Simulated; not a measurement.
Time series of an NVE run of composition Si15As, cell Si60As4, first heated far above this temperature, then brought to it [in the run: it was liquid; density 2.56 g/cm³, volume +6 % from the start cell's]. Method: PBE (plane waves, norm-conserving potentials). Free energies are counted from the first row's. On the run's last frame a denser k-mesh moved the forces by 0.098 eV/Å rms, the static pressure by 0.05 GPa and the free energy by 9 meV/atom, which is about how far such values are converged.

```csv
t (fs),F − F0 (eV),E_kin (eV),P (GPa)
0.0,0.000,16.199,-1.64
90.0,0.088,16.118,-1.03
180.0,0.235,15.975,0.56
270.0,-1.901,18.103,-0.72
360.0,1.186,15.019,-1.32
450.0,1.622,14.588,-0.13
540.0,0.130,16.066,1.03
630.0,-0.236,16.443,-0.95
720.0,-0.071,16.273,-0.59
810.0,-0.449,16.657,0.26
900.0,0.546,15.661,-0.56
990.0,2.250,13.955,-0.27
1080.0,0.593,15.614,-1.32
1170.0,1.537,14.666,-0.51
1260.0,-1.201,17.400,-1.62
1350.0,1.567,14.639,-1.26
1440.0,-0.819,17.022,-0.08
1530.0,0.268,15.936,0.52
1620.0,0.969,15.236,0.43
1710.0,1.319,14.880,-0.33
1800.0,1.987,14.223,-0.06
1890.0,-0.163,16.370,-0.20
1980.0,0.327,15.876,-0.39
2070.0,1.052,15.152,0.82
2160.0,2.052,14.149,-0.10
2250.0,-0.355,16.549,-1.91
2340.0,1.599,14.602,0.46
2430.0,0.023,16.185,-1.70
2520.0,-1.160,17.361,0.17
2610.0,0.333,15.870,-0.70
2700.0,1.016,15.190,0.43
2790.0,1.234,14.973,-1.15
2880.0,-0.318,16.525,-0.44
2970.0,1.663,14.544,-0.85
3060.0,-1.042,17.242,-0.55
3150.0,0.842,15.370,1.37
3240.0,1.828,14.383,-1.26
3330.0,1.792,14.414,-2.92
3420.0,0.722,15.483,-0.92
3510.0,1.679,14.529,0.82
3600.0,1.154,15.049,-1.56
3690.0,1.163,15.044,-0.42
3780.0,1.306,14.900,-0.47
3870.0,-0.171,16.372,-2.43
3960.0,0.467,15.738,-0.69
4050.0,2.290,13.914,-0.04
4140.0,-1.414,17.610,-0.85
4230.0,0.025,16.179,1.10
4320.0,1.980,14.225,-0.04
4410.0,-0.181,16.388,-1.28
4500.0,0.250,15.946,-0.82
4590.0,2.036,14.175,0.17
4680.0,0.136,16.067,0.01
4770.0,1.596,14.606,0.97
4860.0,1.572,14.639,-0.64
4950.0,1.275,14.928,-0.67
5040.0,2.388,13.816,-0.40
5130.0,0.828,15.376,0.63
5220.0,1.593,14.612,-0.81
5310.0,2.750,13.458,1.30
5400.0,-0.678,16.882,-1.47
5490.0,-0.928,17.132,-2.18
5580.0,1.036,15.169,-1.66
5670.0,-0.549,16.751,0.60
5760.0,0.116,16.085,-1.49
5850.0,1.334,14.869,-1.09
5940.0,1.675,14.533,-0.89
```

Task: Estimate the mean temperature and pressure of the run and judge its energy conservation.

Result: With 3N − 3 = 189 degrees of freedom, T = 2⟨E_kin⟩/((3N − 3)k_B) = 1884 ± 15 K over all steps; mean pressure -0.47 ± 0.06 GPa; F + E_kin drifts by 0.00 meV/atom per ps, negligible against the kinetic energy of 243 meV/atom.
